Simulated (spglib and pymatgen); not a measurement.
Space group Fm-3m (No. 225); a = 7.883 Å, b = 7.883 Å, c = 7.883 Å, α = 90.00°, β = 90.00°, γ = 90.00°

```
atom  site  symmetry       x       y       z
----  ----  --------  ------  ------  ------
Sr      8c      -43m  0.2500  0.2500  0.2500
Ti      4b      m-3m  0.5000  0.5000  0.5000
Fe      4a      m-3m  0.0000  0.0000  0.0000
O      24e      4m.m  0.0000  0.0000  0.2513
```

Task: List the spots of the zero-order Laue zone for the beam along [001].

Result: one of each Friedel pair, out to 0.80 1/Å (kinematic intensities, thin crystal, no double diffraction; above 0.5 % of the strongest):

```json
[
 {"hkl": "220", "g (1/Å)": "0.359", "d (Å)": "2.787", "I (%)": "56"},
 {"hkl": "2 -2 0", "g (1/Å)": "0.359", "d (Å)": "2.787", "I (%)": "56"},
 {"hkl": "400", "g (1/Å)": "0.507", "d (Å)": "1.971", "I (%)": "100"},
 {"hkl": "040", "g (1/Å)": "0.507", "d (Å)": "1.971", "I (%)": "100"},
 {"hkl": "440", "g (1/Å)": "0.718", "d (Å)": "1.393", "I (%)": "49"},
 {"hkl": "4 -4 0", "g (1/Å)": "0.718", "d (Å)": "1.393", "I (%)": "49"},
 {"hkl": "620", "g (1/Å)": "0.802", "d (Å)": "1.246", "I (%)": "10"},
 {"hkl": "6 -2 0", "g (1/Å)": "0.802", "d (Å)": "1.246", "I (%)": "10"},
 {"hkl": "260", "g (1/Å)": "0.802", "d (Å)": "1.246", "I (%)": "10"},
 {"hkl": "2 -6 0", "g (1/Å)": "0.802", "d (Å)": "1.246", "I (%)": "10"}
]
```

Coordinates from mp-1094048 of the Materials Project (computed, not measured). (spglib and pymatgen; tolerance 0.01 Å.)
